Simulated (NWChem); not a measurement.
Isomers of C2H4O3Si, each optimised at B3LYP/6-31G* with NWChem, gas phase unless a solvent is named. Flexible species stand in one conformer each, which need not be the lowest. Pople sets run with spherical d functions.

A: O=C1C[Si@H](O)O1
B: C[SiH]1OC(=O)O1
C: C(C1O[SiH2]O1)=O
D: O[Si]1(O)C=CO1

Problem. Rank them by dipole (D), B3LYP/6-31G*, lowest first.

Solution. D (1.46), C (3.10), A (3.47), B (5.35)
